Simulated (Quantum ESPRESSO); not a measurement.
```
CELL_PARAMETERS angstrom
      0.00000     6.42138     6.42138
      6.42138     0.00000     6.42138
      6.42138     6.42138     0.00000
ATOMIC_POSITIONS crystal
  Cs 0.75000 0.75000 0.75000
  Cs 0.25000 0.25000 0.25000
  Y  0.00000 0.00000 0.00000
  Tl 0.50000 0.50000 0.50000
  I  0.76409 0.23591 0.23591
  I  0.23591 0.76409 0.76409
  I  0.23591 0.76409 0.23591
  I  0.76409 0.23591 0.76409
  I  0.23591 0.23591 0.76409
  I  0.76409 0.76409 0.23591
```
Geometry: a computed entry of the Materials Project; it was not checked against measured cells. It is Cs2YTlI6 in Fm-3m; whether this form has been observed was not checked. Stability against distortions was not tested. The run has no spin polarisation.

A lattice sum over point charges, one formal value an element (Cs +1, Y +3, Tl +1, I -1), with no Sternheimer factor, costs far less than a self-consistent run. Taken along the main axis of each site's self-consistent tensor, it gives:

```csv
site,"V along that axis, point charges (a.u.)"
"I (atoms 5, 6, 7, 8, 9, 10)",0.028
```

Task: How do the values of a PBE PAW density (pw.x of a modified build of Quantum ESPRESSO, JTH datasets) with the all-electron reconstruction of Petrilli and co-workers compare?

Result: 
```json
[
 {"site": "I", "Vzz, PAW (a.u.)": "1.988", "PAW over point charges": "72"}
]
```
  Cores are frozen. I had no test against all-electron runs. Spin–orbit coupling is left out, a limit on I.
